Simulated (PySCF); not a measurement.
Gas-phase reaction: 2 (CH3)2SiH2 + SiH2 → 3 SiH4 + C4H6 (butadiene)

Computed with PySCF and rigid-rotor harmonic-oscillator thermochemistry at 1 bar. † marks an energy on the PBE0/def2-TZVP geometry and frequencies. CCSD(T) freezes the core. All species are closed-shell singlets. CCSD(T) isn't extrapolated to the basis-set limit; its ΔH°(298 K) is 71.9 kJ in def2-SVP and 105.7 kJ in def2-TZVPP. The harmonic model lacks anharmonicity and excited electronic states, which grow with temperature; levels with a mode under 35 cm⁻¹ are left out. Internal rotation in (CH3)2SiH2, C4H6 (butadiene) is treated as a harmonic vibration of one conformer, which makes the entropy rough.

ΔH° and ΔS° at 298 K: BLYP/def2-TZVP† 58 kJ, 89 J/K; CCSD(T)/def2-SVP† 72 kJ, 89 J/K; CCSD(T)/def2-TZVPP† 106 kJ, 89 J/K; M06-2X/def2-TZVP† 123 kJ, 89 J/K; PBE0/def2-SVP† 113 kJ, 89 J/K.

Question: With the heat capacities included, give log10 K (1 bar) at 500, 800, 1000, 1200, 1400 K from BLYP/def2-TZVP†, CCSD(T)/def2-SVP†, CCSD(T)/def2-TZVPP†, M06-2X/def2-TZVP†, PBE0/def2-SVP†.

Answer: 
```tsv
T (K)	BLYP/def2-TZVP†	CCSD(T)/def2-SVP†	CCSD(T)/def2-TZVPP†	M06-2X/def2-TZVP†	PBE0/def2-SVP†
500	-1.5	-3.0	-6.5	-8.3	-7.3
800	0.6	-0.3	-2.5	-3.7	-3.0
1000	1.3	0.6	-1.2	-2.1	-1.6
1200	1.7	1.1	-0.4	-1.1	-0.7
1400	2.0	1.5	0.2	-0.4	0.0
```
